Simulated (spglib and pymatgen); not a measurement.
Simulated powder pattern, Co Kα, λ = 1.79026 Å (kinematic, ideal powder, no thermal factors, no anomalous dispersion; the 14 strongest lines at most, above 1 %, up to 2θ = 90°):

```
2θ (°)  I/Imax (%)
------  ----------
16.24           10
24.86          7.3
29.83          100
31.29           21
32.81           13
39.20           22
45.98           14
50.99           11
52.02          7.7
54.79           21
56.74           11
61.97           12
65.33           12
82.73          6.8
```

Question: Which structure gives this pattern?
A) CsAuF4, Immm (No. 71), a = 5.3373 Å, b = 6.6378 Å, c = 12.6770 Å, α = β = γ = 90.00°
B) CsBrF, I4/mmm (No. 139), a = b = 4.3091 Å, c = 19.9457 Å, α = β = γ = 90.00°
C) CsHgF3, Pm-3m (No. 221), a = b = c = 4.5954 Å, α = β = γ = 90.00°
D) CsCdF3, Pm-3m (No. 221), a = b = c = 4.4868 Å, α = β = γ = 90.00°

Answer: A, CsAuF4, Immm (No. 71), a = 5.3373 Å, b = 6.6378 Å, c = 12.6770 Å, α = β = γ = 90.00°

Other candidates: CsHgF3, DFT-relaxed, Materials Project mp-561947; CsCdF3, DFT-relaxed, Materials Project mp-8399; CsBrF, DFT-relaxed, Materials Project mp-22935.

Coordinates from mp-572767 of the Materials Project (computed, not measured). (spglib and pymatgen; tolerance 0.01 Å.)
